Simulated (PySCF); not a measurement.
C2H4BF3.

```xyz
10

B      0.6838    -0.3890     0.9551
C     -0.0744    -0.1290    -0.4308
F     -1.1443     0.6904    -0.3488
F     -0.4991    -1.2570    -1.0358
F      0.8173     0.4710    -1.2649
H      1.4667    -1.3062     0.9532
C      0.3800     0.4873     2.1879
H     -0.0443     1.4755     1.9569
H      1.1948     0.5615     2.9216
H     -0.4349    -0.0752     2.6968
```
Charge 0, spin multiplicity 1.

The structure is a stationary point at r2SCAN-D4/def2-SVP. The structure was generated by enumeration, and PubChem lists no compound with its InChIKey, so it may never have been made.

Method: PBE/pcSseg-1 (PySCF). Non-relativistic, no solvent.

Computed absolute GIAO shielding of each atom: isotropic value and principal components (ppm):
| atom | σ(iso) | σ11 | σ22 | σ33 | span |
|---|---|---|---|---|---|
| B1 | 16.8 | -70.4 | 7.2 | 113.6 | 184.0 |
| C2 | 40.4 | 31.8 | 32.5 | 56.9 | 25.2 |
| F3 | 249.5 | 154.1 | 265.6 | 328.9 | 174.8 |
| F4 | 235.2 | 144.8 | 252.4 | 308.4 | 163.6 |
| F5 | 236.8 | 142.6 | 270.0 | 297.7 | 155.2 |
| H6 | 24.3 | 20.0 | 26.1 | 26.6 | 6.6 |
| C7 | 164.1 | 131.0 | 170.8 | 190.4 | 59.4 |
| H8 | 29.4 | 25.7 | 29.6 | 32.9 | 7.2 |
| H9 | 29.3 | 26.3 | 27.3 | 34.5 | 8.2 |
| H10 | 30.6 | 26.3 | 29.2 | 36.3 | 10.0 |
